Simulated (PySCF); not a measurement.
Excitations are Tamm–Dancoff values on a coarser integration grid. The basis has no diffuse functions, so Rydberg states are missing or too high.

Cartesian coordinates (Å):
```xyz
8

C     -1.1962    -0.2048    -0.0247
C     -0.0847     0.4993     0.1637
C      1.2307    -0.1053    -0.0762
O      2.2794     0.4666     0.0727
H     -2.1816     0.2132     0.1429
H     -1.1478    -1.2376    -0.3580
H     -0.0962     1.5324     0.4963
H      1.1965    -1.1637    -0.4166
```
Charge 0, multiplicity 1.

Question: Give the total energy, S1 excitation (TDA), HOMO–LUMO gap, dipole moment, LUMO, brightest of the four lowest singlets (TDA), T1 excitation (TDA) and HOMO at the level TPSSh-D3(BJ)/def2-TZVP // PBE0-D3(BJ)/def2-TZVP run with PySCF.

Answer: 
```
Item                                               Result
-------------------------------------------  ------------
total energy                                 -192.0020 Ha
S1 excitation (TDA)                               3.62 eV
HOMO–LUMO gap                                     4.35 eV
dipole moment                                      3.24 D
LUMO                                             -2.34 eV
brightest of the four lowest singlets (TDA)       6.78 eV
T1 excitation (TDA)                               3.06 eV
HOMO                                             -6.69 eV
```
